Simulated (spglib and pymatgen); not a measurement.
```cif
data_Er4O18Se6
_chemical_formula_sum 'Er4 Se6 O18'
_space_group_name_H-M_alt 'P-1'
_space_group_IT_number 2
_space_group_name_Hall '-P 1'
_cell_length_a 6.94203
_cell_length_b 7.96854
_cell_length_c 8.87582
_cell_angle_alpha 71.686
_cell_angle_beta 70.356
_cell_angle_gamma 66.232
loop_
_space_group_symop_operation_xyz
  'x, y, z'
  '-x, -y, -z'
loop_
_atom_site_label
_atom_site_type_symbol
_atom_site_symmetry_multiplicity
_atom_site_Wyckoff_symbol
_atom_site_fract_x
_atom_site_fract_y
_atom_site_fract_z
_atom_site_occupancy
Er1 Er 2 i 0.66710 0.27330 0.40970 1
Er2 Er 2 i 0.25780 0.26380 0.20420 1
Se1 Se 2 i 0.42710 0.77670 0.19610 1
Se2 Se 2 i 0.85370 0.24910 0.03380 1
Se3 Se 2 i 0.11590 0.24000 0.59020 1
O1 O 2 i 0.65210 0.79470 0.05010 1
O2 O 2 i 0.64030 0.05600 0.69360 1
O3 O 2 i 0.51800 0.59380 0.34980 1
O4 O 2 i 0.16860 0.56450 0.12130 1
O5 O 2 i 0.59140 0.28920 0.14930 1
O6 O 2 i 0.34720 0.24870 0.43880 1
O7 O 2 i 0.03480 0.70400 0.55020 1
O8 O 2 i 0.15650 0.01070 0.65670 1
O9 O 2 i 0.93260 0.30860 0.16810 1
```

### Question
How many optical modes are there at Γ, of which symmetry, and which show in IR and Raman spectra?

### Answer
Point group -1, 28 atoms in the primitive cell, 84 modes. Γ = 42Ag + 42Au. Acoustic: 3Au. IR active: 39Au. Raman active: 42Ag. Silent: none. (Labels as in phonopy's character tables, standard setting.)

Structure: Materials Project mp-31352, relaxed with DFT. (spglib and pymatgen; tolerance 0.01 Å.)
